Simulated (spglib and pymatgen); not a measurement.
HgB4O7 structure problem

```cif
data_B8Hg2O14
_chemical_formula_sum 'B8 Hg2 O14'
_space_group_name_H-M_alt 'Pmn21'
_space_group_IT_number 31
_space_group_name_Hall 'P 2ac -2'
_cell_length_a 10.83169
_cell_length_b 4.44826
_cell_length_c 4.24180
_cell_angle_alpha 90.000
_cell_angle_beta 90.000
_cell_angle_gamma 90.000
loop_
_space_group_symop_operation_xyz
  'x, y, z'
  '-x+1/2, -y, z+1/2'
  '-x, y, z'
  'x+1/2, -y, z+1/2'
loop_
_atom_site_label
_atom_site_type_symbol
_atom_site_symmetry_multiplicity
_atom_site_Wyckoff_symbol
_atom_site_fract_x
_atom_site_fract_y
_atom_site_fract_z
_atom_site_occupancy
B1 B 4 b 0.12062 0.32631 0.40852 1
B2 B 4 b 0.24878 0.17299 0.93112 1
Hg1 Hg 2 a 0.50000 0.17684 0.39270 1
O1 O 4 b 0.13484 0.26697 0.07219 1
O2 O 4 b 0.14170 0.64439 0.48015 1
O3 O 4 b 0.22090 0.13293 0.57598 1
O4 O 2 a 0.00000 0.23300 0.51655 1
```

Task: Compute the powder pattern for Fe Kα radiation (λ = 1.93735 Å).

Result: Simulated powder pattern, Fe Kα, λ = 1.93735 Å (kinematic, ideal powder, no thermal factors, no anomalous dispersion; the 30 strongest lines at most, above 1 %, up to 2θ = 90°):

| 2θ (°) | d (Å) | I/Imax (%) | hkl |
|---|---|---|---|
| 20.61 | 5.416 | 79 | (200) |
| 25.16 | 4.448 | 18 | (010) |
| 27.23 | 4.115 | 69 | (110) |
| 28.39 | 3.950 | 87 | (101) |
| 36.79 | 3.070 | 48 | (011) |
| 38.29 | 2.953 | 33 | (111) |
| 40.43 | 2.803 | 50 | (310) |
| 41.26 | 2.749 | 63 | (301) |
| 41.92 | 2.708 | 20 | (400) |
| 42.53 | 2.671 | 100 | (211) |
| 49.52 | 2.313 | 16 | (410) |
| 51.64 | 2.224 | 14 | (020) |
| 52.80 | 2.179 | 14 | (120) |
| 54.35 | 2.121 | 16 | (002) |
| 56.98 | 2.031 | 48 | (411) |
| 58.75 | 1.975 | 21 | (202) |
| 58.91 | 1.970 | 17 | (021) |
| 59.65 | 1.948 | 13 | (510) |
| 59.98 | 1.938 | 11 | (121) |
| 60.28 | 1.929 | 18 | (501) |
| 61.53 | 1.894 | 15 | (320) |
| 61.84 | 1.885 | 32 | (112) |
| 63.11 | 1.851 | 20 | (221) |
| 69.88 | 1.691 | 15 | (312) |
| 70.92 | 1.670 | 11 | (402) |
| 74.91 | 1.593 | 11 | (421) |
| 77.00 | 1.556 | 16 | (611) |
| 79.20 | 1.520 | 12 | (122) |
| 84.95 | 1.435 | 14 | (512) |
| 88.50 | 1.388 | 16 | (131) |

The structure is the DFT-relaxed one (GGA, GGA+U or r2SCAN) of Materials Project entry mp-12022. Worked out with spglib and pymatgen to 0.01 Å.
